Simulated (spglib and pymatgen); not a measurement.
```cif
data_HGdSe
_chemical_formula_sum 'Gd1 H1 Se1'
_space_group_name_H-M_alt 'P-6m2'
_space_group_IT_number 187
_space_group_name_Hall 'P -6 2'
_cell_length_a 3.88652
_cell_length_b 3.88652
_cell_length_c 3.95069
_cell_angle_alpha 90.000
_cell_angle_beta 90.000
_cell_angle_gamma 120.000
loop_
_atom_site_label
_atom_site_type_symbol
_atom_site_symmetry_multiplicity
_atom_site_Wyckoff_symbol
_atom_site_fract_x
_atom_site_fract_y
_atom_site_fract_z
_atom_site_occupancy
Gd1 Gd 1 a 0.00000 0.00000 0.00000 1
H1 H 1 c 0.33333 0.66667 0.00000 1
Se1 Se 1 f 0.66667 0.33333 0.50000 1
```

### Question
List the strongest reflections for Cu Kα radiation (λ = 1.54184 Å).

### Answer
Simulated powder pattern, Cu Kα, λ = 1.54184 Å (kinematic, ideal powder, no thermal factors, no anomalous dispersion; the 30 strongest lines at most, above 1 %, up to 2θ = 90°):

```csv
2θ (°),d (Å),I/Imax (%),hkl
22.51,3.951,6.8,(0001)
26.48,3.366,42,(1 0 -1 0)
35.02,2.562,100,(1 0 -1 1)
45.94,1.975,10,(0002)
46.75,1.943,29,(1 1 -2 0)
52.48,1.744,4.5,(1 1 -2 1)
53.81,1.704,12,(1 0 -1 2)
54.53,1.683,5.9,(2 0 -2 0)
59.72,1.548,21,(2 0 -2 1)
67.63,1.385,19,(1 1 -2 2)
74.00,1.281,4.8,(2 0 -2 2)
74.60,1.272,4.7,(2 1 -3 0)
77.90,1.226,9.9,(1 0 -1 3)
79.08,1.211,19,(2 1 -3 1)
86.81,1.122,5.0,(3 0 -3 0)
```

Coordinates from mp-1207092 of the Materials Project (computed, not measured). By spglib and pymatgen, symprec 0.01 Å.
